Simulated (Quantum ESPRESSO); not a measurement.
**A self-consistent single point of Si2W (I4/mmm, 3 atoms in the cell) with Quantum ESPRESSO**

Computed with PBE, GBRV 1.5 ultrasoft (PBE) pseudopotentials (plane waves; Quantum ESPRESSO).

This input was run:

```fortran
&CONTROL
  calculation = 'scf',
  prefix = 'run',
  outdir = './out',
  pseudo_dir = './',
  tprnfor = .true.,
  tstress = .true.,
/
&SYSTEM
  ibrav = 0,
  nat = 3,
  ntyp = 2,
  ecutwfc = 40,
  ecutrho = 320,
  occupations = 'smearing',
  smearing = 'fd',
  degauss = 0.0036749,
/
&ELECTRONS
  conv_thr = 1.0d-10,
  mixing_beta = 0.3,
/
ATOMIC_SPECIES
Si    28.0850  si_pbe_v1.uspp.F.UPF
W    183.8400  w_pbe_v1.2.uspp.F.UPF
ATOMIC_POSITIONS {crystal}
Si    0.3349900000    0.3349900000    0.0000000000
Si    0.6650100000    0.6650100000    0.0000000000
W     0.0000000000    0.0000000000    0.0000000000
K_POINTS {automatic}
12 12 12  0 0 0
CELL_PARAMETERS {angstrom}
  -1.6073650000     1.6073650000     3.9010300000
   1.6073650000    -1.6073650000     3.9010300000
   1.6073650000     1.6073650000    -3.9010300000
```

The program printed (abridged):

```
     Message from routine setup:
     using ibrav=0 with symmetry is DISCOURAGED, use correct ibrav instead
     G-vector sticks info
     --------------------
     sticks:   dense  smooth     PW     G-vecs:    dense   smooth      PW
     Sum        1621     809    313                26377     9333    2227

     bravais-lattice index     =            0
     lattice parameter (alat)  =       8.5321  a.u.
     unit-cell volume          =     272.0601 (a.u.)^3
     number of atoms/cell      =            3
     number of atomic types    =            2
     number of electrons       =        22.00
     number of Kohn-Sham states=           15
     kinetic-energy cutoff     =      40.0000  Ry
     charge density cutoff     =     320.0000  Ry
     scf convergence threshold =      1.0E-10
     mixing beta               =       0.3000
     number of iterations used =            8  plain     mixing
     Exchange-correlation= SLA  PW   PBE  PBE
                           (   1   4   3   4   0   0   0)

     crystal axes: (cart. coord. in units of alat)
               a(1) = (  -0.356005   0.356005   0.864014 )
               a(2) = (   0.356005  -0.356005   0.864014 )
               a(3) = (   0.356005   0.356005  -0.864014 )

     reciprocal axes: (cart. coord. in units 2 pi/alat)
               b(1) = (  0.000000  1.404474  0.578694 )
               b(2) = (  1.404474  0.000000  0.578694 )
               b(3) = (  1.404474  1.404474  0.000000 )

     ./si_pbe_v1.uspp.F.UPF
     Pseudo is Ultrasoft + core correction, Zval =  4.0
     Using radial grid of  899 points,  6 beta functions with:
     Q(r) pseudized with  8 coefficients,  rinner =    0.900   0.900   0.900
                                                       0.900   0.900

     ./w_pbe_v1.2.uspp.F.UPF
     Pseudo is Ultrasoft + core correction, Zval = 14.0
     Using radial grid of  923 points,  8 beta functions with:
     Q(r) pseudized with  6 coefficients,  rinner =    1.350   1.350   1.350
                                                       1.350   1.350   1.350
                                                       1.350

     atomic species   valence    mass     pseudopotential
     Si                4.00    28.08500     Si( 1.00)
     W                14.00   183.84000     W ( 1.00)

     16 Sym. Ops., with inversion, found

   Cartesian axes

     site n.     atom                  positions (alat units)
         1        Si     tau(   1) = (   0.0000000   0.0000000   0.5788723  )
         2        Si     tau(   2) = (   0.0000000   0.0000000   1.1491564  )
         3        W      tau(   3) = (   0.0000000   0.0000000   0.0000000  )

     number of k points=   163  Fermi-Dirac smearing, width (Ry)=  0.0037

     Number of k-points >= 100: set verbosity='high' to print them.

     Dense  grid:    26377 G-vectors     FFT dimensions: (  50,  50,  50)

     Smooth grid:     9333 G-vectors     FFT dimensions: (  36,  36,  36)

     Initial potential from superposition of free atoms

     starting charge      21.8983, renormalised to      22.0000

     negative rho (up, down):  6.209E-02 0.000E+00

     Self-consistent Calculation

     iteration #  1     ecut=    40.00 Ry     beta= 0.30
     Davidson diagonalization with overlap
     ethr =  1.00E-02,  avg # of iterations =  3.3

     Threshold (ethr) on eigenvalues was too large:
     Diagonalizing with lowered threshold

     Davidson diagonalization with overlap
     ethr =  1.91E-04,  avg # of iterations =  3.1

     negative rho (up, down):  6.299E-02 0.000E+00

     total energy              =    -178.40631903 Ry
     estimated scf accuracy    <       0.04657335 Ry

     iteration #  2     ecut=    40.00 Ry     beta= 0.30
     Davidson diagonalization with overlap
     ethr =  2.12E-04,  avg # of iterations =  1.0

     negative rho (up, down):  6.461E-02 0.000E+00

     total energy              =    -178.40352053 Ry
     estimated scf accuracy    <       0.01602136 Ry

     iteration #  3     ecut=    40.00 Ry     beta= 0.30
     Davidson diagonalization with overlap
     ethr =  7.28E-05,  avg # of iterations =  1.4

     negative rho (up, down):  6.579E-02 0.000E+00

     total energy              =    -178.40395616 Ry
     estimated scf accuracy    <       0.00219519 Ry

   [... 6 blocks of this kind left out ...]

     iteration # 10     ecut=    40.00 Ry     beta= 0.30
     Davidson diagonalization with overlap
     ethr =  8.80E-13,  avg # of iterations =  4.0

     negative rho (up, down):  6.596E-02 0.000E+00

     total energy              =    -178.40415699 Ry
     estimated scf accuracy    <          2.8E-10 Ry

     iteration # 11     ecut=    40.00 Ry     beta= 0.30
     Davidson diagonalization with overlap
     ethr =  8.80E-13,  avg # of iterations =  2.1

     negative rho (up, down):  6.596E-02 0.000E+00

     End of self-consistent calculation

     Number of k-points >= 100: set verbosity='high' to print the bands.

     the Fermi energy is    16.8024 ev

!    total energy              =    -178.40415699 Ry
     estimated scf accuracy    <          1.8E-11 Ry
     smearing contrib. (-TS)   =      -0.00014822 Ry
     internal energy E=F+TS    =    -178.40400877 Ry

     The total energy is F=E-TS. E is the sum of the following terms:
     one-electron contribution =     -29.79091577 Ry
     hartree contribution      =      27.04689465 Ry
     xc contribution           =     -50.24992508 Ry
     ewald contribution        =    -125.41006257 Ry

     convergence has been achieved in  11 iterations

     negative rho (up, down):  6.596E-02 0.000E+00

     Forces acting on atoms (cartesian axes, Ry/au):

     atom    1 type  1   force =     0.00000000    0.00000000   -0.00529803
     atom    2 type  1   force =     0.00000000    0.00000000    0.00529803
     atom    3 type  2   force =     0.00000000    0.00000000    0.00000000

     Total force =     0.007493     Total SCF correction =     0.000000

     negative rho (up, down):  6.596E-02 0.000E+00
          total   stress  (Ry/bohr**3)                   (kbar)     P=       27.14
   0.00013321   0.00000000  -0.00000000           19.60        0.00       -0.00
   0.00000000   0.00013321   0.00000000            0.00       19.60        0.00
  -0.00000000   0.00000000   0.00028701           -0.00        0.00       42.22

   JOB DONE.
```

The run converged in 11 iterations.

The starting cell comes from a database of computed structures (which also holds hypothetical and non-ambient phases and stackings), without a prior relaxation at this level. Spin polarisation is off.

Cost on one core of a shared machine: roughly 90 s.
